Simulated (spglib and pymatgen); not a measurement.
**MgV$_{4}$Cu$_{3}$O$_{14}$: a form to analyse**

```
MgV4Cu3O14
1.0
    5.63437     0.00000     0.00000
   -0.21918     5.68489     0.00000
   -2.38281    -2.57952     9.64531
Mg V Cu O
1 4 3 14
Cartesian
  4.91478   4.27410   0.21605
  2.26246  -0.26944   2.04481
  4.56530   2.08120   2.78267
  0.72730   3.38994   7.58218
 -1.52262   0.98820   6.86746
  0.32401  -0.55853   4.70305
 -1.75557  -1.03562   9.50545
  2.73564   3.66049   4.95287
  4.29976   3.44197   3.81858
  0.87886  -0.10260   0.97032
 -1.26161  -0.35760   5.80744
  2.07867   3.22809   8.61037
  1.65209   4.63031   3.58613
 -0.28290   2.56086   1.27607
  1.38610  -1.52982   6.02639
  3.33367   0.50741   8.39528
  2.94693   1.35009   2.39589
  0.07578   1.73207   7.25327
 -0.12311   0.91777   3.57455
  3.20611   4.48886   1.26450
  3.15725   2.15267   6.08233
 -0.24491  -1.39140   8.38274
```

Compute the reciprocal basis b1, b2, b3 (a_i·b_j = 2π δ_ij).

rows in 1/Å:
```
1.1152  0.0430  0.2870
0.0000  1.1052  0.2956
0.0000  0.0000  0.6514
```

Zone volume 0.8029 Å⁻³.

Reduce the Γ-centred 4×4×3 Monkhorst–Pack mesh by symmetry and time reversal: how many points are left?

26 of 48.

The structure is the DFT-relaxed one (GGA, GGA+U or r2SCAN) of Materials Project entry mp-1222158. By spglib and pymatgen, symprec 0.01 Å.
